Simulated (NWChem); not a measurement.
Two isomers of C₄H₆S, each optimised at PBE0/def2-SVP with NWChem. Flexible species stand in one conformer each, which need not be the lowest. 

A: C#CCSC
B: C#CCCS

Q: Which is lower in energy, by how much, and how do their other properties compare?

A: B is lower by 2.4 kcal/mol in electronic energy; with zero-point energies, B − A = -2.9 kcal/mol.
```tsv
	A	B
highest occupied level (eV)	-6.43	-6.73
orbital gap (eV)	7.00	7.44
dipole (D)	1.29	1.77
highest harmonic frequency (cm⁻¹)	3490	3491
zero-point energy (kcal/mol)	53.7	53.3
```
